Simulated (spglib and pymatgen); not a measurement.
The cell below is in an arbitrary setting: basis, origin, orientation and order of atoms are not standard.

```
SrHIO
1.0
    8.48556     9.29616     6.28120
    8.56831     1.79995    -1.61830
    0.96999     3.03866    -2.87337
H I O Sr
4 4 4 4
Direct
  0.21469   0.26629   0.48305
  0.01969   0.02551   0.41883
  0.51969   0.46129   0.98305
  0.71469   0.83051   0.91883
  0.79745   0.48844   0.67814
  0.29745   0.44284   0.72374
  0.43693   0.80336   0.22374
  0.93693   0.84896   0.17814
  0.08533   0.04471   0.33399
  0.64905   0.98099   0.83399
  0.58533   0.31081   0.06789
  0.14905   0.24709   0.56789
  0.53918   0.04543   0.37942
  0.19520   0.88941   0.87942
  0.03918   0.40239   0.02246
  0.69520   0.24637   0.52246
```

Task: Reduce this cell to its standard setting and name the space group.

Result: Orthorhombic, point group mmm, Pearson symbol oP16; the primitive cell holds 16 atoms. Sites, in one of the equivalent choices of origin:

Space group Pnma (No. 62); a = 7.8003 Å, b = 4.2931 Å, c = 10.8905 Å, α = β = γ = 90.00°

```
atom  site  symmetry       x       y       z
----  ----  --------  ------  ------  ------
Sr      4c       .m.  0.1785  0.2500  0.9220
H       4c       .m.  0.2179  0.7500  0.0975
I       4c       .m.  0.4772  0.2500  0.1803
O       4c       .m.  0.1331  0.7500  0.0319
```

Coordinates from mp-643385 of the Materials Project (computed, not measured). Worked out with spglib and pymatgen to 0.01 Å.
